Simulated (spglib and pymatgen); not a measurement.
**Cs₂PrCuBr₆: a form to analyse**

The cell below is in an arbitrary setting: basis, origin, orientation and order of atoms are not standard.

```yaml
crystal:
  lattice:
    - [11.28194, 0.00000, 0.00000]
    - [5.64097, 0.00000, 5.64097]
    - [5.64097, -5.64097, 0.00000]
  atoms:
    - { symbol: Br, position: [0.31766, 0.72667, 0.24537] }
    - { symbol: Br, position: [0.80020, 0.76159, 0.24537] }
    - { symbol: Br, position: [0.31766, 0.24413, 0.72791] }
    - { symbol: Br, position: [0.80020, 0.24413, 0.24537] }
    - { symbol: Br, position: [0.80020, 0.24413, 0.76283] }
    - { symbol: Br, position: [0.31766, 0.24413, 0.24537] }
    - { symbol: Cs, position: [0.80893, 0.74413, 0.74537] }
    - { symbol: Cs, position: [0.30893, 0.74413, 0.74537] }
    - { symbol: Cu, position: [0.55893, 0.24413, 0.24537] }
    - { symbol: Pr, position: [0.05893, 0.24413, 0.24537] }
```

Determine the space group and list the independent atoms.

Cubic, point group m-3m, Pearson symbol cF40; the primitive cell holds 10 atoms. Sites, in one of the equivalent choices of origin:

Space group Fm-3m (No. 225); a = b = c = 11.2819 Å, α = β = γ = 90.00°

```tsv
atom	site	symmetry	x	y	z
Cs	8c	-43m	0.2500	0.2500	0.2500
Pr	4b	m-3m	0.5000	0.5000	0.5000
Cu	4a	m-3m	0.0000	0.0000	0.0000
Br	24e	4m.m	0.0000	0.0000	0.2413
```

The structure is the DFT-relaxed one (GGA, GGA+U or r2SCAN) of Materials Project entry mp-1113355. By spglib and pymatgen, symprec 0.01 Å.
